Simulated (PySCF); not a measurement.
FSi, SMILES [Si]F (connectivity only; charge and spin as stated), charge +1, multiplicity 1.

Geometry: B3LYP-D3(BJ)/def2-TZVPD.

Two levels are set side by side: TDA-PBE/def2-TZVPD (PySCF) and ADC(2)/aug-cc-pVDZ (PySCF). Vertical, same geometry; the bases differ. Differences are taken from unrounded values.

```csv
quantity,ADC(2)
lowest singlet excitation (eV),7.28
```

What does TDA-PBE give, and how far is it from ADC(2)? (The exact figures need the calculation; the answer reports its results.)


| quantity | TDA-PBE | TDA-PBE minus ADC(2) |
|---|---|---|
| lowest singlet excitation (eV) | 7.29 | 0.01 |

On these quantities the two levels nearly agree.

Rough cost on one machine, each run with all the roots and properties that it gave: ADC(2) against TDA-PBE about 1/3.
